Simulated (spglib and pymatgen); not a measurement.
**Ba$_{2}$ReNiO$_{6}$ structure problem**

A powder of Ba$_{2}$ReNiO$_{6}$ is cubic.

Simulated powder pattern, Cu Kα, λ = 1.54184 Å (kinematic, ideal powder, no thermal factors, no anomalous dispersion; the 18 strongest lines at most, above 1 %, up to 2θ = 90°):

```json
[
 {"2θ (°)": "18.85", "I/Imax (%)": "15"},
 {"2θ (°)": "31.01", "I/Imax (%)": "100"},
 {"2θ (°)": "36.54", "I/Imax (%)": "8.0"},
 {"2θ (°)": "38.23", "I/Imax (%)": "1.9"},
 {"2θ (°)": "44.43", "I/Imax (%)": "30"},
 {"2θ (°)": "48.66", "I/Imax (%)": "3.3"},
 {"2θ (°)": "55.17", "I/Imax (%)": "40"},
 {"2θ (°)": "58.83", "I/Imax (%)": "3.3"},
 {"2θ (°)": "64.65", "I/Imax (%)": "18"},
 {"2θ (°)": "68.00", "I/Imax (%)": "3.3"},
 {"2θ (°)": "73.43", "I/Imax (%)": "18"},
 {"2θ (°)": "76.61", "I/Imax (%)": "1.1"},
 {"2θ (°)": "81.82", "I/Imax (%)": "6.1"},
 {"2θ (°)": "84.91", "I/Imax (%)": "2.0"}
]
```

### Question
Assign Miller indices and find the cell.

### Answer
With 1/d² = (h² + k² + l²)/a², the values of sin²θ stand in the ratios 3 : 8 : 11 : 12 : 16 : 19 : 24 : 27 : 32 : 35 : 40 : 43 : 48 : 51. Centring F, a = b = c = 8.1559 Å, α = β = γ = 90.00°. Lines: 18.85° (111), 31.01° (220), 36.54° (311), 38.23° (222), 44.43° (400), 48.66° (331), 55.17° (422), 58.83° (511)+(333), 64.65° (440), 68.00° (531), 73.43° (620), 76.61° (533), 81.82° (444), 84.91° (551)+(711). The structure behind the pattern has space group Fm-3m (No. 225); the lines alone need not fix it.

Structure: Materials Project mp-20286, relaxed with DFT. (spglib and pymatgen; tolerance 0.01 Å.)
